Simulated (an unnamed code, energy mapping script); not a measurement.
# FeCl: exchange couplings from total energies, part 2 of 3

Wanted: the magnetic order of FeCl, its couplings and an estimate of its ordering temperature, by PBE+U (4.5 eV).

PBE with U = 4.5 eV on Fe d, ortho-atomic projectors; plane waves, U on orthogonalised atomic orbitals unless named otherwise, collinear spin, no spin–orbit coupling.

So far. Step 4 (Parallel start in cell A (4 atoms)): The run ends ferromagnetic.

## 5. Run 2 (compensated +−; cell A, 4 atoms)

This order reverses 8 of the 12 neighbours at 4.01 Å, 0 of the 6 neighbours at 5.68 Å and 16 of the 24 neighbours at 6.95 Å, counted for an average magnetic atom.

The input, input.yaml:

```yaml
crystal:
  lattice:
    - [0.0, -2.839141712, -2.839141712]
    - [0.0, 2.839141712, -2.839141712]
    - [5.678283424, 0.0, 0.0]
  atoms:
    - { symbol: Fe, position: [0.0, 0.5, 0.75], spin: 4.0 }
    - { symbol: Fe, position: [0.5, 0.0, 0.25], spin: -4.0 }
    - { symbol: Cl, position: [0.5, 0.5, 0.5] }
    - { symbol: Cl, position: [0.0, 0.0, 0.0] }
magnetization:
  spin_polarized: true
kpoints:
  mp_grid: { grid: [7, 7, 5] }
hamiltonian:
  xc: pbe
  hubbard:
    sites:
      - { species: Fe, l: d, u_eff: 4.5 }
      - { site: 0, l: d, u_eff: 4.5, starting_ns: [{ spin: up, occupation_matrix: fe1_major }, { spin: down, occupation_matrix: fe1_minor }] }
      - { site: 1, l: d, u_eff: 4.5, starting_ns: [{ spin: up, occupation_matrix: fe1_minor }, { spin: down, occupation_matrix: fe1_major }] }
    projectors: ortho-atomic
    occupation_matrices:
      fe1_major:
        matrix:
          - [0.986, 0.0, 0.0, 0.0, 0.0]
          - [0.0, 0.987, 0.0, 0.0, 0.0]
          - [0.0, 0.0, 0.987, 0.0, 0.0]
          - [0.0, 0.0, 0.0, 0.986, 0.0]
          - [0.0, 0.0, 0.0, 0.0, 0.987]
      fe1_minor:
        matrix:
          - [0.97, 0.0, 0.0, 0.0, 0.0]
          - [0.0, 0.03, 0.0, 0.0, 0.0]
          - [0.0, 0.0, 0.03, 0.0, 0.0]
          - [0.0, 0.0, 0.0, 0.97, 0.0]
          - [0.0, 0.0, 0.0, 0.0, 0.03]
scf:
  occupations: { method: fermi_dirac, width: 0.05 }
output:
  eigenvalues: true
  write_density: true
  write_potential: true
  elf: true
  volumetric_format: npy
```

Launch:

```sh
$ dft run input.yaml --threads 4 --pin off --max-ram 8192MiB --backend cpu --events-out ev --progress --plain --runs-dir out
```

Numbers of over 12 decimals in the logs are rounded to 6 here.

The log of the run:

```text
[...]
Crystal: 4 atoms, lattice volume = 91.542 Å³
Basis set: ecut = 420 eV, 1827 PW (Γ)
Bands: 33, of which v1, the nominal top of the filled ones, is band 23 counted from 1 (22 counted from 0)
Symmetry: 8 space group operations
[...]
k-points: 30 of 245 (time reversal used)
[...]
Starting moments: Σ|m| = 8 μB on 2 of 4 sites
Starting magnetic order: antiferromagnet; a translation exchanges its spin sublattices: spin-degenerate at every k-point
[...]
the translation (0.5, 0.5, 0.5) carries every atom to within crystal.symmetry.tolerance of an atom of its element with the starting moment reversed, but both spin channels are solved: the dense FFT box has an odd point count along it
SCF iter   1: F=—  HF=-11126.139326 eV  |F-HF|=—  |Δ(HF+E_count)|=         —  Δρ=1.28e-1 (↑1.28e-1 ↓1.28e-1)  dr2=4.21e1  dr2_m=3.86e0  M=0.000 μB ∫|m|=5.533 μB  β_m=0.30  ethr=3.10e-3  ⟨swp⟩=6.0  Hψ=8247  notcnv=0
[...]
SCF iter  13: F=-11117.607854 eV  HF=-11117.607854 eV  |F-HF|=3.00e-8  |Δ(HF+E_count)|=   3.33e-7  Δρ=4.57e-6 (↑3.15e-6 ↓4.57e-6)  dr2=3.82e-8  dr2_m=1.89e-9  M=0.000 μB ∫|m|=5.991 μB  ethr=2.17e-10  ⟨swp⟩=9.0  Hψ=7958  notcnv=0
SCF 1 converged in 13 iterations: F = -11117.607854 eV  dr2 = 3.82e-8
[...]
SCF converged after 13 iterations
Magnetization: 0.0000 μB (23.0000 up, 23.0000 down)
Absolute magnetization: 5.9885 μB (∫|ρ↑−ρ↓|, with the PAW one-centre terms)
[...]
Per-site moments (μB) at R_I (Å): [(2.691714, 1.014242), (-2.691717, 1.014242), (-5.2441871791668514e-8, 1.014242), (-5.244187174592381e-8, 1.014242)]
Free energy (F): -11117.607854 eV
[...]
Internal energy: -11117.607812 eV  (E = F + TS)
E sigma→0 (E₀):  -11117.607833 eV
Entropy (-TS):   -0.000042 eV (-0.010 meV/atom)
Fermi energy:    6.586426 eV
[...]
--- Specified on-site occupations, and those of the state reported ---
  electrons in the specified blocks: 13.9260 specified, 13.9308 found
[...]
--- Band table (eV; the first three rows and the last of 60) ---
  k-point 0 ↑: bands = [... 19 lower, 4.7751, 4.7751, 5.7543, 5.8866, 6.8429, 9.2606, 11.5346, 11.6412, ... 6 higher]
  k-point 1 ↑: bands = [... 19 lower, 4.7612, 4.7612, 5.8548, 5.8811, 7.2839, 9.3462, 11.4343, 11.6078, ... 6 higher]
  k-point 2 ↑: bands = [... 19 lower, 4.7384, 4.7384, 5.8721, 5.9616, 8.2991, 9.2453, 11.0206, 11.5579, ... 6 higher]
  k-point 29 ↓: bands = [... 19 lower, 4.5802, 4.7350, 5.9985, 6.1495, 9.9071, 9.9929, 11.0772, 11.2400, ... 6 higher]
Occupation matrices written to <dir>
```

Run time: 6.5 s. Hardware: 4 threads of Arm Neoverse V2, shared host; peak memory 0.44 GiB.

Spin moment in the sphere by atom:

```
atom  spin moment in the sphere (μB)
 Fe1                            2.69
 Fe2                           -2.69
 Cl3                            0.00
 Cl4                            0.00
```

The run ends antiferromagnetic, 22.02 meV a magnetic atom below the parallel order of its cell.

Spin density in the ac plane of the conventional cell at fractional y = 0.000, with atoms of Cl within 0.2 Å of it.

Values in units of 1e-3 e/Å³, 16 rows by 16 columns, each cell a mean:
```
 3.8  8.4  5.8  0.4 -3.4 -5.5 -5.0 -2.5  1.0  4.0  5.4  4.9  1.5 -3.2 -7.5 -7.9
 3.1  7.9  4.5 -0.7 -5.5 -7.8 -6.7 -3.3  1.2  5.3  7.7  7.0  3.2 -2.1 -7.0 -6.9
 0.8  2.4  1.3  0.3 -2.7 -7.2 -7.3 -3.5  1.3  5.7  7.9  5.0  0.7 -0.9 -2.0 -2.0
-0.6 -2.3 -2.3  1.5  2.3 -2.8 -5.0 -2.5  1.0  4.0  4.6 -0.1 -2.8  0.8  2.9  1.4
-1.2 -5.1 -6.4 -2.3  1.5  0.2 -0.7 -0.1  0.1  0.3  0.5 -1.3 -0.2  5.0  6.4  3.2
-1.3 -5.8 -8.3 -6.5 -2.2  1.5  4.5  4.2 -1.8 -5.1 -3.0  0.3  4.5  8.0  7.4  3.5
-1.1 -4.7 -6.6 -5.9 -2.4  2.8  8.0  8.5 -3.9 -9.3 -5.5  0.0  4.5  6.7  5.9  2.9
-0.9 -3.6 -4.9 -4.2 -1.3  3.4  6.4  6.0 -3.0 -6.5 -5.4 -0.8  3.2  4.8  4.4  2.3
-1.0 -4.0 -5.5 -4.9 -1.8  3.2  7.5  7.9 -3.8 -8.4 -5.7 -0.4  3.7  5.5  4.9  2.5
-1.2 -5.3 -7.7 -6.6 -2.6  2.3  6.9  6.9 -3.1 -7.9 -4.6  0.3  4.9  7.6  6.7  3.3
-1.3 -5.8 -7.9 -5.1 -0.8  0.9  2.0  2.0 -0.8 -2.3 -1.4 -0.3  2.8  7.2  7.3  3.5
-1.0 -4.0 -4.5  0.1  2.8 -0.8 -2.9 -1.4  0.6  2.3  2.3 -1.5 -2.3  2.8  5.0  2.5
-0.1 -0.3 -0.5  1.3  0.1 -5.0 -6.5 -3.2  1.3  5.1  6.5  2.3 -1.5 -0.2  0.7  0.1
 1.8  5.1  3.0 -0.3 -4.5 -8.0 -7.4 -3.5  1.3  5.7  8.3  6.5  2.2 -1.5 -4.5 -4.2
 3.9  9.2  5.5 -0.3 -4.8 -6.8 -5.9 -2.9  1.1  4.7  6.6  6.1  2.6 -2.7 -8.0 -8.4
 3.0  6.4  5.4  1.3 -2.8 -4.6 -4.4 -2.3  0.9  3.6  4.9  3.7  0.9 -3.7 -6.5 -5.9
```
Columns run along a (5.7 Å), rows up along c (5.7 Å), edges of the conventional cell, whose origin can differ from the input's. Atoms in or near the plane, at fractional coordinates: Cl at (0.50, 0.50), Cl at (0.00, 0.00).

ELF in the ac plane of the conventional cell at fractional y = 0.000, with atoms of Cl within 0.2 Å of it. It is the smooth field of the valence electrons, not physical close to the nuclei.

Ten even steps from '_' (0.01) to '@' (0.85), each cell a mean:
```
**@@@@##::____________..++@@@@##
@@@@%%++..____________..--##@@@@
@@%%++::..____________....--##@@
++==::........::--::........--++
..........::++####**--..........
______..::++%%@@@@@@##--..______
______..==%%@@@@%%@@@@**::______
______..++@@@@**==%%@@##--______
______..++@@@@##**@@@@##::______
______..--##@@@@@@@@%%++..______
______....--##@@@@%%++::..______
--::........--++++==::........::
##**--....................::++##
@@@@##--..____________..::++%%@@
%%@@@@**::____________..==%%@@@@
==%%@@##--____________..++@@@@**
```
Columns run along a (5.7 Å), rows up along c (5.7 Å), edges of the conventional cell, whose origin can differ from the input's. Atoms in or near the plane, at fractional coordinates: Cl at (0.50, 0.50), Cl at (0.00, 0.00).

## 6. Order 3: parallel, cell B of 4 atoms

The parallel order again, as the reference for this cell.

This run holds the same structure in another cell (c 5.678 → 6.954 Å, α 90.0 → 73.2°, β 90.0 → 73.2°, γ 90.0 → 60.0°).

The input, input.yaml:

```yaml
crystal:
  lattice:
    - [0.0, -2.839141712, -2.839141712]
    - [-2.839141712, 0.0, -2.839141712]
    - [2.839141712, 2.839141712, -5.678283424]
  atoms:
    - { symbol: Fe, position: [0.125, 0.125, 0.625], spin: 4.0 }
    - { symbol: Fe, position: [0.625, 0.625, 0.125], spin: 4.0 }
    - { symbol: Cl, position: [0.5, 0.5, 0.5] }
    - { symbol: Cl, position: [0.0, 0.0, 0.0] }
magnetization:
  spin_polarized: true
kpoints:
  mp_grid: { grid: [8, 8, 8] }
hamiltonian:
  xc: pbe
  hubbard:
    sites:
      - { species: Fe, l: d, u_eff: 4.5 }
      - { site: 0, l: d, u_eff: 4.5, starting_ns: [{ spin: up, occupation_matrix: fe1_major }, { spin: down, occupation_matrix: fe1_minor }] }
      - { site: 1, l: d, u_eff: 4.5, starting_ns: [{ spin: up, occupation_matrix: fe1_major }, { spin: down, occupation_matrix: fe1_minor }] }
    projectors: ortho-atomic
    occupation_matrices:
      fe1_major:
        matrix:
          - [0.986, 0.0, 0.0, 0.0, 0.0]
          - [0.0, 0.987, 0.0, 0.0, 0.0]
          - [0.0, 0.0, 0.987, 0.0, 0.0]
          - [0.0, 0.0, 0.0, 0.986, 0.0]
          - [0.0, 0.0, 0.0, 0.0, 0.987]
      fe1_minor:
        matrix:
          - [0.97, 0.0, 0.0, 0.0, 0.0]
          - [0.0, 0.03, 0.0, 0.0, 0.0]
          - [0.0, 0.0, 0.03, 0.0, 0.0]
          - [0.0, 0.0, 0.0, 0.97, 0.0]
          - [0.0, 0.0, 0.0, 0.0, 0.03]
scf:
  occupations: { method: fermi_dirac, width: 0.05 }
output:
  eigenvalues: true
```

The log of the run:

```text
[...]
Crystal: 4 atoms, lattice volume = 91.542 Å³
Basis set: ecut = 420 eV, 1779 PW (Γ)
Bands: 33, of which v1, the nominal top of the filled ones, is band 23 counted from 1 (22 counted from 0)
Symmetry: 12 space group operations
[...]
k-points: 65 of 512 (time reversal used)
[...]
Starting moments: Σ|m| = 8 μB on 2 of 4 sites
[...]
k-point 0 ↑: bands = [... 19 lower, 4.3114, 4.3114, 4.9624, 4.9624, 5.4326, 5.4326, 5.4326, 6.5499, ... 6 higher]
  k-point 1 ↑: bands = [... 19 lower, 4.2996, 4.2996, 4.9888, 4.9888, 5.3079, 5.4203, 5.4203, 6.7194, ... 6 higher]
  k-point 2 ↑: bands = [... 19 lower, 4.2686, 4.2686, 5.0355, 5.0581, 5.0581, 5.3834, 5.3834, 7.1156, ... 6 higher]
  k-point 64 ↓: bands = [... 19 lower, 6.0752, 9.2825, 9.8230, 10.9151, 11.2380, 11.2889, 11.3385, 11.5572, ... 6 higher]
Occupation matrices written to <dir>
[key lines of the parts left out:]
SCF converged after 14 iterations
Magnetization: 6.0007 μB (26.0003 up, 19.9997 down)
Free energy (F): -11117.563900 eV
Fermi energy:    6.468704 eV
```

Elapsed: 13 s, on 4 threads; peak memory 0.58 GiB.

The run ends ferromagnetic. For each magnetic atom its energy differs from the parallel run of the first cell by 0.01 meV, an error that one common reference would have brought in.

## 7. Run 4 (compensated +−; cell B, 4 atoms)

This order reverses 6 of the 12 neighbours at 4.01 Å, 6 of the 6 neighbours at 5.68 Å and 12 of the 24 neighbours at 6.95 Å, counted for an average magnetic atom.

Edit input.yaml of step 6 so:

```diff
@@ -7,3 +7,3 @@
     - { symbol: Fe, position: [0.125, 0.125, 0.625], spin: 4.0 }
-    - { symbol: Fe, position: [0.625, 0.625, 0.125], spin: 4.0 }
+    - { symbol: Fe, position: [0.625, 0.625, 0.125], spin: -4.0 }
     - { symbol: Cl, position: [0.5, 0.5, 0.5] }
@@ -20,3 +20,3 @@
       - { site: 0, l: d, u_eff: 4.5, starting_ns: [{ spin: up, occupation_matrix: fe1_major }, { spin: down, occupation_matrix: fe1_minor }] }
-      - { site: 1, l: d, u_eff: 4.5, starting_ns: [{ spin: up, occupation_matrix: fe1_major }, { spin: down, occupation_matrix: fe1_minor }] }
+      - { site: 1, l: d, u_eff: 4.5, starting_ns: [{ spin: up, occupation_matrix: fe1_minor }, { spin: down, occupation_matrix: fe1_major }] }
     projectors: ortho-atomic
```

The log of the run:

```text
[...]
Crystal: 4 atoms, lattice volume = 91.542 Å³
Basis set: ecut = 420 eV, 1779 PW (Γ)
Bands: 33, of which v1, the nominal top of the filled ones, is band 23 counted from 1 (22 counted from 0)
Symmetry: 6 space group operations
[...]
k-points: 65 of 512 (time reversal used)
[...]
Starting moments: Σ|m| = 8 μB on 2 of 4 sites
[...]
k-point 0 ↑: bands = [... 19 lower, 5.0442, 5.0442, 5.8636, 5.8636, 6.8221, 9.4491, 11.2462, 11.6901, ... 6 higher]
  k-point 1 ↑: bands = [... 19 lower, 5.0288, 5.0288, 5.8795, 5.8795, 6.9608, 9.3979, 11.2351, 11.6924, ... 6 higher]
  k-point 2 ↑: bands = [... 19 lower, 4.9941, 4.9941, 5.9156, 5.9156, 7.3240, 9.2258, 11.2140, 11.6984, ... 6 higher]
  k-point 64 ↓: bands = [... 19 lower, 4.6746, 4.7400, 5.9574, 6.0655, 9.6501, 10.4576, 10.5757, 11.3296, ... 6 higher]
Occupation matrices written to <dir>
[key lines of the parts left out:]
SCF converged after 16 iterations
Magnetization: 0.0000 μB (23.0000 up, 23.0000 down)
Free energy (F): -11117.598784 eV
Fermi energy:    6.582737 eV
```

Run time: 13 s. Hardware: 4 threads; peak memory 0.6 GiB.

The run ends antiferromagnetic, 17.49 meV a magnetic atom below the parallel order of its cell.

## 8. Parallel start in cell C (6 atoms)

A new cell needs its own zero of energy.

The input, input.yaml:

```yaml
crystal:
  lattice:
    - [0.0, -2.839141712, -2.839141712]
    - [-5.678283424, 0.0, 0.0]
    - [2.839141712, 5.678283424, -2.839141712]
  atoms:
    - { symbol: Fe, position: [0.166666667, 0.416666667, 0.333333333], spin: 4.0 }
    - { symbol: Fe, position: [0.833333333, 0.083333333, 0.666666667], spin: 4.0 }
    - { symbol: Fe, position: [0.5, 0.75, 0.0], spin: 4.0 }
    - { symbol: Cl, position: [0.666666667, 0.666666667, 0.333333333] }
    - { symbol: Cl, position: [0.333333333, 0.333333333, 0.666666667] }
    - { symbol: Cl, position: [0.0, 0.0, 0.0] }
magnetization:
  spin_polarized: true
kpoints:
  mp_grid: { grid: [7, 7, 7] }
hamiltonian:
  xc: pbe
  hubbard:
    sites:
      - { species: Fe, l: d, u_eff: 4.5 }
      - { site: 0, l: d, u_eff: 4.5, starting_ns: [{ spin: up, occupation_matrix: fe1_major }, { spin: down, occupation_matrix: fe1_minor }] }
      - { site: 1, l: d, u_eff: 4.5, starting_ns: [{ spin: up, occupation_matrix: fe1_major }, { spin: down, occupation_matrix: fe1_minor }] }
      - { site: 2, l: d, u_eff: 4.5, starting_ns: [{ spin: up, occupation_matrix: fe1_major }, { spin: down, occupation_matrix: fe1_minor }] }
    projectors: ortho-atomic
    occupation_matrices:
      fe1_major:
        matrix:
          - [0.986, 0.0, 0.0, 0.0, 0.0]
          - [0.0, 0.987, 0.0, 0.0, 0.0]
          - [0.0, 0.0, 0.987, 0.0, 0.0]
          - [0.0, 0.0, 0.0, 0.986, 0.0]
          - [0.0, 0.0, 0.0, 0.0, 0.987]
      fe1_minor:
        matrix:
          - [0.97, 0.0, 0.0, 0.0, 0.0]
          - [0.0, 0.03, 0.0, 0.0, 0.0]
          - [0.0, 0.0, 0.03, 0.0, 0.0]
          - [0.0, 0.0, 0.0, 0.97, 0.0]
          - [0.0, 0.0, 0.0, 0.0, 0.03]
scf:
  occupations: { method: fermi_dirac, width: 0.05 }
output:
  eigenvalues: true
```

The log of the run:

```text
[...]
Crystal: 6 atoms, lattice volume = 137.313 Å³
Basis set: ecut = 420 eV, 2679 PW (Γ)
Bands: 49, of which v1, the nominal top of the filled ones, is band 35 counted from 1 (34 counted from 0)
Symmetry: 12 space group operations
[...]
k-points: 64 of 343 (time reversal used)
[...]
Starting moments: Σ|m| = 12 μB on 3 of 6 sites
[...]
k-point 0 ↑: bands = [... 31 lower, 4.3114, 4.7287, 4.7287, 4.9164, 4.9164, 5.4326, 5.4327, 5.4327, ... 10 higher]
  k-point 1 ↑: bands = [... 31 lower, 4.3074, 4.6854, 4.7430, 4.7677, 5.0714, 5.2719, 5.3690, 5.4346, ... 10 higher]
  k-point 2 ↑: bands = [... 31 lower, 4.2927, 4.6467, 4.6650, 4.6868, 4.9743, 5.1805, 5.2132, 5.4296, ... 10 higher]
  k-point 63 ↓: bands = [... 31 lower, 9.5808, 9.5808, 10.9036, 11.1680, 11.1680, 11.3637, 11.3637, 11.4828, ... 10 higher]
Occupation matrices written to <dir>
[key lines of the parts left out:]
SCF converged after 14 iterations
Magnetization: 9.0010 μB (39.0005 up, 29.9995 down)
Free energy (F): -16676.345934 eV
Fermi energy:    6.470435 eV
```

It took 34 s on 4 threads; peak memory 0.92 GiB; 2.2 min of CPU time.

The run ends ferromagnetic. For each magnetic atom its energy differs from the parallel run of the first cell by -0.02 meV, an error that one common reference would have brought in.

## 9. Order 6: uncompensated ++−, cell C of 6 atoms

This order reverses 6.67 of the 12 neighbours at 4.01 Å, 2.67 of the 6 neighbours at 5.68 Å and 8 of the 24 neighbours at 6.95 Å, counted for an average magnetic atom.

Edit input.yaml of step 8 so:

```diff
@@ -8,3 +8,3 @@
     - { symbol: Fe, position: [0.833333333, 0.083333333, 0.666666667], spin: 4.0 }
-    - { symbol: Fe, position: [0.5, 0.75, 0.0], spin: 4.0 }
+    - { symbol: Fe, position: [0.5, 0.75, 0.0], spin: -4.0 }
     - { symbol: Cl, position: [0.666666667, 0.666666667, 0.333333333] }
@@ -23,3 +23,3 @@
       - { site: 1, l: d, u_eff: 4.5, starting_ns: [{ spin: up, occupation_matrix: fe1_major }, { spin: down, occupation_matrix: fe1_minor }] }
-      - { site: 2, l: d, u_eff: 4.5, starting_ns: [{ spin: up, occupation_matrix: fe1_major }, { spin: down, occupation_matrix: fe1_minor }] }
+      - { site: 2, l: d, u_eff: 4.5, starting_ns: [{ spin: up, occupation_matrix: fe1_minor }, { spin: down, occupation_matrix: fe1_major }] }
     projectors: ortho-atomic
```

The log of the run:

```text
[...]
Crystal: 6 atoms, lattice volume = 137.313 Å³
Basis set: ecut = 420 eV, 2679 PW (Γ)
Bands: 49, of which v1, the nominal top of the filled ones, is band 35 counted from 1 (34 counted from 0)
Symmetry: 4 space group operations
[...]
k-points: 64 of 343 (time reversal used)
[...]
Starting moments: Σ|m| = 12 μB on 3 of 6 sites
[...]
k-point 0 ↑: bands = [... 31 lower, 4.8941, 4.9887, 5.1740, 5.9103, 6.0025, 6.7374, 10.2880, 10.6860, ... 10 higher]
  k-point 1 ↑: bands = [... 31 lower, 4.8626, 4.9085, 5.1471, 5.8977, 6.0209, 6.9604, 9.9864, 10.5509, ... 10 higher]
  k-point 2 ↑: bands = [... 31 lower, 4.6979, 4.8451, 5.0849, 5.8560, 6.0594, 7.5078, 9.5469, 9.9016, ... 10 higher]
  k-point 63 ↓: bands = [... 31 lower, 6.0362, 6.0993, 9.3618, 9.9432, 9.9887, 10.9333, 11.1038, 11.1722, ... 10 higher]
Occupation matrices written to <dir>
[key lines of the parts left out:]
SCF converged after 20 iterations
Magnetization: 3.0001 μB (36.0001 up, 32.9999 down)
Free energy (F): -16676.402726 eV
Fermi energy:    6.561454 eV
```

Elapsed: 48 s, on 4 threads; peak memory 0.94 GiB.

The run ends ferrimagnetic, 18.97 meV a magnetic atom below the parallel order of its cell.

(Part 2 of 3 ends here.)

[Logs and program files are shortened in this print: banners, set-up blocks, solver, clock and traceback lines can be left out without a mark of their own.]

[Logs are printed without paths, hosts, clocks, repeated set-up lines and the standing remarks that a program may print on its own settings, such as how far it seeks lower states.]

[Hosts, paths, dates, database ids (printed as entryN), source tags and the programs' standing remarks are cut or masked in the printed files.]

[Where a cell is said to come from a database of computed structures, the database is the Materials Project.]
